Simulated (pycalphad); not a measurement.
Computed with pycalphad from the COST 507 light-alloy database (1999), at 1 atm. The data set is of 1999 and partly superseded. Kinetics are ignored, which matters at the lower temperatures.

Molar enthalpy of Mg-0.2Cu-1.5Al (at.%) in equilibrium (SER reference):

| T (K) | H (kJ/mol) | phases |
|---|---|---|
| 1050 | 30.38 | liquid |
| 1010 | 29.01 | liquid |
| 970 | 27.64 | liquid |
| 950 | 26.96 | liquid |
| 930 | 26.27 | liquid |
| 890 | 17.86 | hcp + liquid |
| 850 | 15.78 | hcp + liquid |
| 810 | 14.43 | hcp + liquid |
| 790 | 13.64 | hcp + LAVES_C15 |
| 770 | 13.03 | hcp + LAVES_C15 |
| 730 | 11.83 | hcp + LAVES_C15 |
| 690 | 10.65 | hcp + LAVES_C15 |
| 650 | 9.47 | hcp + LAVES_C36 |
| 610 | 8.33 | hcp + LAVES_C36 |
| 570 | 7.20 | hcp + LAVES_C36 |
| 530 | 6.05 | hcp + QPHASE + LAVES_C36 |
| 490 | 4.94 | hcp + QPHASE |
| 450 | 3.87 | hcp + QPHASE |
| 410 | 2.79 | hcp + TAU + QPHASE |
| 370 | 1.71 | hcp + TAU |

Cooling from 930 K to 790 K, across the freezing range, releases 12.6 kJ/mol, or 517 J/g. The slope is 34 J/(mol K) in the liquid and 30 J/(mol K) just below the solidus, where it includes any heat of precipitation. Liquidus 913 K, solidus 801 K. Changes were sought between steps of 20 K, so a narrower field can be missed.

Database names, with the compositions (at.%) that they take in these runs: LAVES_C15: Cu 37-39 Mg 33 Al 27-29; LAVES_C36: Al 33-36 Mg 33 Cu 30-33; QPHASE: Al 44 Mg 38 Cu 19; TAU: Al 48-50 Mg 40 Cu 11-13.
